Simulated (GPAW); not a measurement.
**A GW chain in GPAW: KI (Fm-3m)**

How does a plane-wave GW calculation on KI (Fm-3m) run from the first input to the gap?

Calculated with GPAW 26.7.0; PBE and many-body steps on it, plane waves.

### Step 1. Starting point

The structure is cubic, space group Fm-3m (No. 225). The conventional cell has a = 7.066 Å, b = 7.066 Å, c = 7.066 Å, α = 90.00°, β = 90.00°, γ = 90.00°. Nearest to K lie 6 I at 3.53 Å. Nearest to I lie 6 K at 3.53 Å. Farther neighbours and most contacts between anions are not listed.

The cell and positions come from the Crystallography Open Database and are kept as given unless a step says otherwise. Spin-orbit coupling is left out unless a step names it.

### Step 2. Ground state

This step: GPAW 26.7.0; DFT, PBE, plane waves, PAW.

The ground-state density comes first.

File run.py:

```python
import json
import numpy as np
from gpaw.mpi import world
from ase import Atoms
from gpaw import GPAW, PW, FermiDirac

atoms = Atoms(['K', 'I'],
    cell=[[0.0000000000, 3.5327750000, 3.5327750000],
      [3.5327750000, 0.0000000000, 3.5327750000],
      [3.5327750000, 3.5327750000, 0.0000000000]],
    scaled_positions=[[0.0000000000, 0.0000000000, 0.0000000000],
      [0.5000000000, 0.5000000000, 0.5000000000]],
    pbc=(True, True, True))
calc = GPAW(mode=PW(450),
    xc='PBE',
    kpts={'size': (6, 6, 6), 'gamma': True},
    occupations=FermiDirac(0.001),
    nbands=-7,
    convergence={'density': 1e-6, 'bands': -3},
    maxiter=100,
    txt='gs.txt')
atoms.calc = calc
res = {'energy': atoms.get_potential_energy()}
kpts = calc.get_ibz_k_points()
res['kpts'] = kpts
res['eigenvalues'] = [calc.get_eigenvalues(kpt=k) for k in range(len(kpts))]
res['n_electrons'] = calc.get_number_of_electrons()
calc.write('gs.gpw')

if world.rank == 0:
    with open('result.json', 'w') as f:
        json.dump(res, f, default=lambda x: x.tolist())
```

Run with:

```
mpirun -n 4 gpaw python run.py
```

Numbers of over 12 decimals in the logs are rounded to 6 here.

Output:

```text
__  _  _
 | _ |_)|_||  |
 |__||  | ||/\| - 26.7.0

Input parameters:
  mode=PW(ecut=450.000000),
  convergence={'density': 1e-06, 'bands': -3},
  kpts=MonkhorstPack(size=(6, 6, 6), gamma=True),
  maxiter=100,
  nbands=-7,
  occupations=Occupations(name='fermi-dirac', width=0.001, fixmagmom=False),
  xc=XC(name='PBE')
  [... matrices ...]
Diagonalizing LCAO Hamiltonian
Converting LCAO to pw mode

                   I

       K

Atoms  # Å, Bohr magnetons
|   | symbol |        x |        y |        z |    initial magnetic moments |
| 0 |      K | 0.000000 | 0.000000 | 0.000000 | ( 0.0000,  0.0000,  0.0000) |
| 1 |      I | 3.532775 | 3.532775 | 3.532775 | ( 0.0000,  0.0000,  0.0000) |

Unit cell  # Å
| periodic |        x |        y |        z |  lengths |    angles |
|      yes | 0.000000 | 3.532775 | 3.532775 | 4.996098 | 60.000000 |
|      yes | 3.532775 | 0.000000 | 3.532775 | 4.996098 | 60.000000 |
|      yes | 3.532775 | 3.532775 | 0.000000 | 4.996098 | 60.000000 |

Number of symmetries: 48
Symmetry operations  # r_c * U_cc + t_c -> r_c
|    | kind |            matrix            |
|  0 |  σ   |  1, 0, 0,  1, 0,-1,  1,-1, 0 |
|  1 |  C2  |  1, 0, 0,  1,-1, 0,  1, 0,-1 |
|  2 |  E   |  1, 0, 0,  0, 1, 0,  0, 0, 1 |
|  3 |  σ   |  1, 0, 0,  0, 0, 1,  0, 1, 0 |
|  4 |  C4  |  1, 0,-1,  1, 0, 0,  1,-1, 0 |
|  5 |  S6  |  1, 0,-1,  1,-1, 0,  1, 0, 0 |
|  6 |  σ   |  1, 0,-1,  0, 1,-1,  0, 0,-1 |
|  7 |  C3  |  1, 0,-1,  0, 0,-1,  0, 1,-1 |
|  8 |  S6  |  1,-1, 0,  1, 0, 0,  1, 0,-1 |
|  9 |  C4  |  1,-1, 0,  1, 0,-1,  1, 0, 0 |
| 10 |  C3  |  1,-1, 0,  0,-1, 1,  0,-1, 0 |
| 11 |  σ   |  1,-1, 0,  0,-1, 0,  0,-1, 1 |
| 12 |  σ   |  0, 1, 0,  1, 0, 0,  0, 0, 1 |
| 13 |  C4  |  0, 1, 0,  0, 1,-1, -1, 1, 0 |
| 14 |  C3  |  0, 1, 0,  0, 0, 1,  1, 0, 0 |
| 15 |  S6  |  0, 1, 0, -1, 1, 0,  0, 1,-1 |
| 16 |  C2  |  0, 1,-1,  1, 0,-1,  0, 0,-1 |
| 17 |  σ   |  0, 1,-1,  0, 1, 0, -1, 1, 0 |
| 18 |  S4  |  0, 1,-1,  0, 0,-1,  1, 0,-1 |
| 19 |  C4  |  0, 1,-1, -1, 1, 0,  0, 1, 0 |
| 20 |  C3  |  0, 0, 1,  1, 0, 0,  0, 1, 0 |
| 21 |  σ   |  0, 0, 1,  0, 1, 0,  1, 0, 0 |
| 22 |  S6  |  0, 0, 1,  0,-1, 1, -1, 0, 1 |
| 23 |  C4  |  0, 0, 1, -1, 0, 1,  0,-1, 1 |
| 24 |  S4  |  0, 0,-1,  1, 0,-1,  0, 1,-1 |
| 25 |  C3  |  0, 0,-1,  0, 1,-1,  1, 0,-1 |
| 26 |  C2  |  0, 0,-1,  0,-1, 0, -1, 0, 0 |
| 27 |  S6  |  0, 0,-1, -1, 0, 0,  0,-1, 0 |
| 28 |  S4  |  0,-1, 1,  1,-1, 0,  0,-1, 0 |
| 29 |  C4  |  0,-1, 1,  0, 0, 1, -1, 0, 1 |
| 30 |  C2  |  0,-1, 1,  0,-1, 0,  1,-1, 0 |
| 31 |  σ   |  0,-1, 1, -1, 0, 1,  0, 0, 1 |
| 32 |  C3  |  0,-1, 0,  1,-1, 0,  0,-1, 1 |
| 33 |  S6  |  0,-1, 0,  0, 0,-1, -1, 0, 0 |
| 34 |  S4  |  0,-1, 0,  0,-1, 1,  1,-1, 0 |
| 35 |  C2  |  0,-1, 0, -1, 0, 0,  0, 0,-1 |
| 36 |  C2  | -1, 1, 0,  0, 1, 0,  0, 1,-1 |
| 37 |  S6  | -1, 1, 0,  0, 1,-1,  0, 1, 0 |
| 38 |  S4  | -1, 1, 0, -1, 0, 1, -1, 0, 0 |
| 39 |  C3  | -1, 1, 0, -1, 0, 0, -1, 0, 1 |
| 40 |  S6  | -1, 0, 1,  0, 0, 1,  0,-1, 1 |
| 41 |  C2  | -1, 0, 1,  0,-1, 1,  0, 0, 1 |
| 42 |  C3  | -1, 0, 1, -1, 1, 0, -1, 0, 0 |
| 43 |  S4  | -1, 0, 1, -1, 0, 0, -1, 1, 0 |
| 44 |  C2  | -1, 0, 0,  0, 0,-1,  0,-1, 0 |
| 45 |  i   | -1, 0, 0,  0,-1, 0,  0, 0,-1 |
| 46 |  σ   | -1, 0, 0, -1, 1, 0, -1, 0, 1 |
| 47 |  C2  | -1, 0, 0, -1, 0, 1, -1, 1, 0 |

BZ-sampling:
  Number of BZ points: 216
  Number of IBZ points: 16

  Monkhorst-Pack size: [6, 6, 6]
  Monkhorst-Pack shift: [0.083333, 0.083333, 0.083333]

K-points  # in reciprocal-cell coordinates
|     |                                coordinates |     weight |
|   0 | (  0.00000000,   0.00000000,   0.00000000) | 0.00462963 |
|   1 | (  0.16666667,   0.16666667,   0.00000000) | 0.02777778 |
|   2 | (  0.16666667,   0.16666667,   0.16666667) | 0.03703704 |
|   3 | (  0.33333333,   0.16666667,   0.16666667) | 0.05555556 |
|   4 | (  0.33333333,   0.33333333,  -0.33333333) | 0.05555556 |
|   5 | (  0.33333333,   0.33333333,   0.00000000) | 0.02777778 |
|   6 | (  0.33333333,   0.33333333,   0.16666667) | 0.11111111 |
|   7 | (  0.33333333,   0.33333333,   0.33333333) | 0.03703704 |
|   8 | (  0.50000000,   0.33333333,  -0.33333333) | 0.11111111 |
|   9 | (  0.50000000,   0.33333333,  -0.16666667) | 0.05555556 |
| ... |                                            |            |
|  15 | (  0.50000000,   0.50000000,   0.50000000) | 0.01851852 |

Plane wave coefficients: 1932
Cutoff: 450.000000 eV

Spin-components: 1 (collinear spins)
Bands:           15
Projectors:      10
Spin-degeneracy: 2
Datatype:        complex128

  Storage: CPU
  Wave functions: 7_361_280 bytes (1_840_320 per core)
  Projectors: 10_305_792 bytes (2_576_448 per core)
  [... matrices ...]
Parallelization:
  kpt:    4
  domain: 1
  band:   1

Density:
  Valence electrons: 16.0
  Components: 1
  Grid points: [25 25 25]
  Charge: 0.0  # |e|

Potential:
  Grid points: [25 25 25]

species:
  K:
    name:    Potassium
    Z:       19.0
    valence: 9
    core:    10
    charge:  0.0  # [|e|]
    compensation charges:
      type: gauss
      rc: 0.35  # [Å]
      lmax: 2
    cutoffs:
      filter: 1.91  # [Å]
      core: 1.27  # [Å]
    projectors
    | kind |    occ | energy [eV] | rcut [Å] |
    |   3s |  2.000 |     -35.338 |    1.122 |
    |   4s |  1.000 |      -2.319 |    1.122 |
    |   3p |  6.000 |     -18.813 |    1.106 |
    |    p |        |       8.398 |    1.106 |
    |    d |        |       0.000 |    0.937 |

    Using partial waves for K as LCAO basis

  I:
    name:    Iodine
    Z:       53.0
    valence: 7
    core:    46
    charge:  0.0  # [|e|]
    compensation charges:
      type: gauss
      rc: 0.37  # [Å]
      lmax: 2
    cutoffs:
      filter: 2.06  # [Å]
      core: 2.90  # [Å]
    projectors
    | kind |    occ | energy [eV] | rcut [Å] |
    |   5s |  2.000 |     -17.382 |    1.164 |
    |   5p |  5.000 |      -7.088 |    1.164 |
    |    s |        |       9.829 |    1.164 |
    |    p |        |      20.123 |    1.164 |
    |    d |        |       0.000 |    1.164 |

    Using partial waves for I as LCAO basis

Reference energy: -209923.048885  # eV

eigensolver:
  PPCG
  Converge bands: -3
  niter=2

density mixing:
  MSR1-Mixer
  Pratt-step length: 0.05
  Maximum mixing coefficient: 0.75
  Old densities: 10
  SVD Regularization: 0.005
  Good broyden scale: 1.0
  Trust region scale: 1.0
  Backstep threshold: 4.0
  History deletion threshold: 6.0
  Fourier metric: weight=20.0, sigma=0.015

occupation numbers:
  Fermi-Dirac:
    width: 0.0010  # eV

poisson solver:
  ecut: 3600.000000  # eV

xc functional:
  name: PBE with 2 nearest neighbor stencil

Initialization done in: 0.711 s

convergence criteria:
- Maximum integral of absolute [dens]ity change: 1e-06 electrons / valence electron
- Maximum [total energy] change in last 3 cyles: 0.0005 eV / valence electron
- Maximum integral of absolute [eigenst]ate change: 4e-08 eV^2 / valence electron
maximum number of iterations: 100

SCF iterations
|iter     |     time |      energy | eigst |  dens |
|iter:   1|  |   -5.784516 | +1.62 |       |
|iter:   2|  |   -5.774896 | +0.35 | -1.36 |
|iter:   3|  |   -5.707483 | -0.22 | -1.39 |
|iter:   4|  |   -5.709593 | -0.75 | -1.77 |
|iter:   5|  |   -5.710604c| -1.02 | -2.17 |
|iter:   6|  |   -5.710666c| -1.72 | -2.91 |
|iter:   7|  |   -5.710670c| -2.35 | -3.63 |
|iter:   8|  |   -5.710670c| -2.81 | -4.10 |
|iter:   9|  |   -5.710670c| -3.37 | -5.22 |
|iter:  10|  |   -5.710670c| -3.76 | -5.61 |
|iter:  11|  |   -5.710670c| -4.50 | -6.82c|
|iter:  12|  |   -5.710670c| -4.97 | -7.31c|
|iter:  13|  |   -5.710670c| -5.45 | -8.13c|
|iter:  14|  |   -5.710670c| -5.93 | -8.80c|
|iter:  15|  |   -5.710670c| -6.62 | -9.80c|
|iter:  16|  |   -5.710670c| -7.18 |-10.19c|
|iter:  17|  |   -5.710670c| -7.80c|-10.52c|

Converged in 17 steps
SCF loop duration: 3.125 s (0.184 s/step)
Energy contributions relative to reference atoms: (reference = -209923.048885)
  [... matrices ...]
Energy contributions:
  Kinetic:           5.203088
  Coulomb:          -4.496480
  Zero:             -0.651116
  External:          0.000000
  Xc:               -5.766162
  Entropy:          -0.000000
  Spinorbit:         0.000000
  ----------------------------
  Free energy:      -5.710670
  Extrapolated:     -5.710670

dipole moment: (-25.748593, -25.748593, -25.748593)  # |e|*Ang

Fermi level: 2.227
Eigenvalues  # (at kpt = [0.000, 0.000, 0.000])
| band index |      eig [eV] | occ [0-2] |
|          0 |       -28.001 |     2.000 |
|          1 |       -11.520 |     2.000 |
|          2 |       -11.520 |     2.000 |
|          3 |       -11.520 |     2.000 |
|          4 |       -10.004 |     2.000 |
|          5 |         0.472 |     2.000 |
|          6 |         0.472 |     2.000 |
|          7 |         0.472 |     2.000 |
|          8 |         4.449 |     0.000 |
|          9 |         6.979 |     0.000 |
|         10 |         6.979 |     0.000 |
|         11 |         6.979 |     0.000 |
|         12 |         7.692 |     0.000 |
|         13 |         7.692 |     0.000 |
|         14 |        10.333 |     0.000 |

Gap: 3.977 eV
Transition (v -> c):
  (s=0, k=0, n=7, [0.00, 0.00, 0.00]) -> (s=0, k=0, n=8, [0.00, 0.00, 0.00])
No difference between direct/indirect transitions
# Writing to gs.gpw (mode='')
  [... matrices ...]
```

Run time: 5.1 s. Hardware: 4 MPI ranks of Arm Neoverse V2, shared host; peak memory 0.73 GiB.

Numbers from this step:

```yaml
total_energy: -5.711 eV
gap: 3.977 eV
k_of_the_valence_top: 0, 0, 0
k_of_the_conduction_bottom: 0, 0, 0
least_direct_gap: 3.977 eV
```

The gap is direct, at Γ.

### Step 3. Empty states on the mesh, 4×4×4 mesh, 415 bands

The sums over transitions need many empty states on a uniform mesh; this step solves for them.

File run.py:

```python
import json
import numpy as np
from gpaw.mpi import world
from gpaw import GPAW

calc = GPAW('gs.gpw').fixed_density(kpts={'size': (4, 4, 4), 'gamma': True},
    parallel={'domain': 1, 'band': 1},
    txt='nscf.txt')
calc.diagonalize_full_hamiltonian(nbands=415)
calc.write('full.gpw', mode='all')
res = {}
kpts = calc.get_ibz_k_points()
res['kpts'] = kpts
res['eigenvalues'] = [calc.get_eigenvalues(kpt=k) for k in range(len(kpts))]
res['n_electrons'] = calc.get_number_of_electrons()

if world.rank == 0:
    with open('result.json', 'w') as f:
        json.dump(res, f, default=lambda x: x.tolist())
```

Run with:

```
mpirun -n 4 gpaw python run.py
```

Output:

```text
Diagonalizing LCAO Hamiltonian
Converting LCAO to pw mode
convergence criteria:
- Maximum integral of absolute [eigenst]ate change: 4e-08 eV^2 / valence electron
maximum number of iterations: 100

SCF iterations
|iter     |     time |      energy | eigst |  dens |
|iter:   1|  |             | +1.58 |       |
|iter:   2|  |             | +0.50 |       |
|iter:   3|  |             | -0.15 |       |
[...]
|iter:  25|  |             | -6.97 |       |
|iter:  26|  |             | -7.18 |       |
|iter:  27|  |             | -7.44c|       |
SCF steps: 27
  __  _  _
 | _ |_)|_||  |
 |__||  | ||/\| - 26.7.0

Input parameters:
  mode=PW(ecut=450.000000),
  convergence={'density': 1e-06, 'bands': -3},
  gpts=array([25, 25, 25]),
  kpts=MonkhorstPack(size=(4, 4, 4), gamma=True),
  maxiter=100,
  nbands=15,
  occupations=Occupations(name='fermi-dirac', width=0.001, fixmagmom=False),
  parallel={'domain': 1, 'band': 1},
  xc=XC(name='PBE')
Matrix size: 1924x1924
# Writing to full.gpw (mode='all')
  [... matrices ...]

timing:  # [seconds]
  Total: 12.414  # ━━━━━━━━━━━━━━━━━━━━━━━━━━━━━━━━━━━━━━━━━━━━━━━━━━━━━━━━━━
```

The job ended after 16 s (4 MPI ranks; peak memory 1.9 GiB).

Numbers from this step:

```yaml
gap: 3.977 eV
k_of_the_valence_top: 0, 0, 0
k_of_the_conduction_bottom: 0, 0, 0
least_direct_gap: 3.977 eV
k_points_computed: 8
lowest_point_of_the_top_converged_band_above_the_valence_top: 155.5190 eV
```

On this mesh the gap is 3.977 eV.

### Step 4. Screening and self-energy, 4×4×4 mesh, 188 bands, screening to 96 eV

Now the one-shot GW correction: screening in the RPA, then the self-energy of the levels asked for.

This step: G0W0 on PBE, plane waves, PAW.

File run.py:

```python
import json
import numpy as np
from gpaw.mpi import world
from gpaw.response.g0w0 import G0W0

gw = G0W0('full.gpw',
    filename='gw',
    kpts=[0],
    bands=(6, 10),
    ecut=96,
    nbands=188,
    integrate_gamma='WS',
    ppa=True)
gw.calculate()
res = {mode: {k: v for k, v in r.items() if k != 'sigma_eskwn'}
       for mode, r in gw.all_results.items()}

if world.rank == 0:
    with open('result.json', 'w') as f:
        json.dump(res, f, default=lambda x: x.tolist())
```

Run with:

```
mpirun -n 4 gpaw python run.py
```

Output:

```text
Using integrator: PointIntegrator
FrequencyGridDescriptor(from 0.000+0.000j to 0.000+27.211j eV, 2 points)
Nonperiodic BCs:  [False False False]
Using integrator: PointIntegrator
FrequencyGridDescriptor(from 0.000+0.000j to 0.000+27.211j eV, 2 points)
Nonperiodic BCs:  [False False False]
  ___  _ _ _
 |   || | | |
 | | || | | |
 |__ ||_____|
 |___|

BZ k-points: Symmetries present (total): 48

  [... matrices ...]
64 k-points: 4 x 4 x 4 Monkhorst-Pack grid + [1/8,1/8,1/8]
8 k-points in the irreducible part of the Brillouin zone
       k-points in crystal coordinates                weights
   0:     0.00000000    0.00000000    0.00000000          1/64
   1:     0.25000000    0.25000000    0.00000000          6/64
   2:     0.25000000    0.25000000    0.25000000          8/64
   3:     0.50000000    0.25000000   -0.25000000          6/64
   4:     0.50000000    0.25000000    0.25000000         12/64
   5:     0.50000000    0.50000000    0.00000000          3/64
   6:     0.50000000    0.50000000    0.25000000         24/64
   7:     0.50000000    0.50000000    0.50000000          4/64

Distributing spins, k-points and bands (1 x 1 x 4) over 4 processes
Number of blocks: 1

Quasi particle states:
k-points (IBZ indices): [0]
Band range: (6, 10)
  [... matrices ...]
Computational parameters:
Plane wave cut-off: 96 eV
Number of bands: 188
Coulomb cutoff: None
Broadening: 0.1 eV

fxc modes: GW
Kernel: RPA
Using Godby-Needs plasmon-pole approximation:
  Fitting energy: i*E0, E0 = 1.000 Hartree
Summing all q:

Calculating screened Coulomb potential
No Coulomb truncation
FrequencyGridDescriptor(from 0.000+0.000j to 0.000+27.211j eV, 2 points)
Removing empty qpoint cache files...

Calculating chi0 body with:
    Ground state adapter containing:
    Number of spins: 1
    Number of kpoints: 64
    Number of irreducible kpoints: 8
    Number of completely occupied states: 8
    Number of partially occupied states: 8
    Occupied states memory: 1.907349 M / cpu

    Linear response parametrization:
    q_c: [0.0, 0.0, 0.0]
    Number of frequency points: 2
    Planewave cutoff: 96.0
    Number of bands: 188
    Number of planewaves: 169
    Broadening (eta): 1e-06
    comm.size: 4
    kncomm.size: 4
    blockcomm.size: 1

    Memory estimate of potentially large arrays:
        chi0_wGG: 0.871613 M / cpu
Integrating chi0 body.

Symmetries of q_c:
    Direct symmetries (Uq -> q): 48
    Indirect symmetries (TUq -> q): 0
In total 48 allowed symmetries.

  [... matrices ...]
8 groups of equivalent kpoints. 87.5% reduction.

Integral kind: response function
Integrating chi0 head and wings.

Symmetries of q_c:
    Direct symmetries (Uq -> q): 48
    Indirect symmetries (TUq -> q): 0
In total 48 allowed symmetries.

  [... matrices ...]
8 groups of equivalent kpoints. 87.5% reduction.

Integral kind: response function wings

Calculating chi0 body with:
    Ground state adapter containing:
    Number of spins: 1
    Number of kpoints: 64
    Number of irreducible kpoints: 8
    Number of completely occupied states: 8
    Number of partially occupied states: 8
    Occupied states memory: 1.907349 M / cpu

    Linear response parametrization:
[... the further q-points ...]

Results:
f:      Occupation numbers
eps:     KS-eigenvalues [eV]
vxc:     KS vxc [eV]
exx:     Exact exchange [eV]
sigma:   Self-energies [eV]
dsigma:  Self-energy derivatives
Z:       Renormalization factors
qp:      QP-energies [eV]

k-point 0 (0): (0.000, 0.000, 0.000)                GW
band       f     eps     vxc     exx   sigma  dsigma       Z      qp
                                                                   GW
   6   1.000   0.472 -14.167 -17.271   1.248  -0.217   0.822  -1.053
   7   1.000   0.472 -14.167 -17.271   1.248  -0.217   0.822  -1.053
   8   0.000   4.449  -7.838  -4.348  -2.872  -0.162   0.861   4.981
   9   0.000   6.979  -8.262  -3.910  -3.083  -0.171   0.854   8.063
```

Elapsed: 34 s, on 4 MPI ranks; peak memory 1.3 GiB; 2.3 min of CPU time.

This step gave:

- G0W0 gap on the points computed: 6.034 eV
- least direct G0W0 gap on the computed points: 6.034 eV
- Z at the valence top: 0.8217
- Z at the conduction bottom: 0.8608
- starting gap on the mesh: 3.977 eV
- k of the valence top: 0, 0, 0
- k of the conduction bottom: 0, 0, 0

The gap on the mesh goes from 3.98 eV to 6.03 eV, a correction of +2.06 eV.

Limits: finite bands, cutoff and mesh; no spin-orbit coupling. v1 is the top filled band, c1 the lowest empty one. Levels before and after the correction, in eV, zero at the valence-band top of each column:

|  | conduction bottom | valence top |
| --- | --- | --- |
| Kohn-Sham | 3.98 | 0.00 |
| G0W0 | 6.03 | 0.00 |

|  | level | energy (eV) |
| --- | --- | --- |
| Kohn-Sham | Γ v2-v1 | 0.000 |
| Kohn-Sham | Γ c1 | 3.977 |
| Kohn-Sham | Γ c2 | 6.507 |
| G0W0 | Γ v2-v1 | 0.000 |
| G0W0 | Γ c1 | 6.034 |
| G0W0 | Γ c2 | 9.116 |

### Step 5. Where the time went

Times are wall times on 4 MPI ranks of Arm Neoverse V2, shared host, good to a factor of about two.

| step | time | share | memory (GiB) |
| --- | --- | --- | --- |
| ground state | 5.1 s | 9 % | 0.73 |
| empty states on the mesh | 16 s | 29 % | 1.9 |
| screening and self-energy | 34 s | 62 % | 1.3 |

### Step 6. What came out

```json
{
 "PBE gap": "3.98 eV, direct",
 "G0W0 gap on the mesh": "6.03 eV",
 "GW settings": "4×4×4 mesh, 188 bands, screening to 96 eV, Godby-Needs plasmon pole",
 "known limits": "not at the basis limit; no spin-orbit coupling"
}
```

**Reading.** G0W0 moves the gap on the mesh from 3.98 eV to 6.03 eV (+2.06 eV), with Z of 0.82 and 0.86 at the edges. Only 1 of the mesh's irreducible points was corrected, so a valley elsewhere could overtake. The dearest step here is «screening and self-energy». Bands and cutoff are finite, so the gap is not at the basis limit. The miss can reach some tenths of an eV and take either sign; the mesh is an error of its own. These stock PAW sets were not made for GW; the filled d or f shell of I lies in the frozen core, which bears on start and correction. In the G0W0 run levels were corrected at 1 k point alone, so a gap called «on the mesh» is the least over those, and an edge elsewhere would be missed. The many-body steps are scalar-relativistic: spin-orbit coupling is not in them.

[Paths, hosts, dates, memory and timing lines, banners, echoed tables and standing remarks are left out of the program output.]

[Logs are printed without paths, hosts, clocks, repeated set-up lines and the standing remarks that a program may print on its own settings, such as how far it seeks lower states.]

[Runs of the session that timed out or met a known fault of the program may be left out.]

[Hosts, paths, dates, database ids (printed as entryN), source tags and the programs' standing remarks are cut or masked in the printed files.]
